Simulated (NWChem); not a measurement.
A series in which one site is exchanged, each optimised at PBE0/def2-SVP with NWChem, gas phase unless a solvent is named. All stand in one matching conformer (torsions within 35°), which need not be the lowest. Some are not confirmed as minima by frequencies. def2 effective core potentials on In; no spin-orbit coupling.

A: O=C=[N][InH2] (CH$_{2}$InNO; site = In)
B: O=C=[N][AlH2] (CH2AlNO; site = Al)
C: BN=C=O (CH₂BNO; site = B)
D: C(=[N][GaH2])=O (CH₂GaNO; site = Ga)

**Question.** Rank them by lowest singlet excitation, CAM-B3LYP/def2-SVPD, TDA (eV), lowest first.

**Answer.** C (4.60), A (4.70), D (4.95), B (5.31)
